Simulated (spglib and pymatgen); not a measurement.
Space group I4/mmm (No. 139); a = 5.2589 Å, b = 5.2589 Å, c = 10.4863 Å, α = 90.00°, β = 90.00°, γ = 90.00°

| atom | site | symmetry | x | y | z |
|---|---|---|---|---|---|
| Pr | 4d | -4m2 | 0.0000 | 0.5000 | 0.2500 |
| Pr | 2b | 4/mmm | 0.0000 | 0.0000 | 0.5000 |
| Nd | 2a | 4/mmm | 0.0000 | 0.0000 | 0.0000 |

The cell is strained by +3 % along [100]; perpendicular directions and fractional coordinates are kept.

Question: Which space group has the crystal after this change?

Answer: Orthorhombic, point group mmm (order 8, from 16), Pearson symbol oI8. Geometry alone; nothing is said of energy. Sites in one of the equivalent settings:

Space group Immm (No. 71); a = 5.2589 Å, b = 5.4166 Å, c = 10.4863 Å, α = 90.00°, β = 90.00°, γ = 90.00°

| atom | site | symmetry | x | y | z |
|---|---|---|---|---|---|
| Pr | 4j | mm2 | 0.0000 | 0.5000 | 0.2500 |
| Pr | 2c | mmm | 0.0000 | 0.0000 | 0.5000 |
| Nd | 2a | mmm | 0.0000 | 0.0000 | 0.0000 |

The structure is the DFT-relaxed one (GGA, GGA+U or r2SCAN) of Materials Project entry mp-1186724. Worked out with spglib and pymatgen to 0.01 Å.
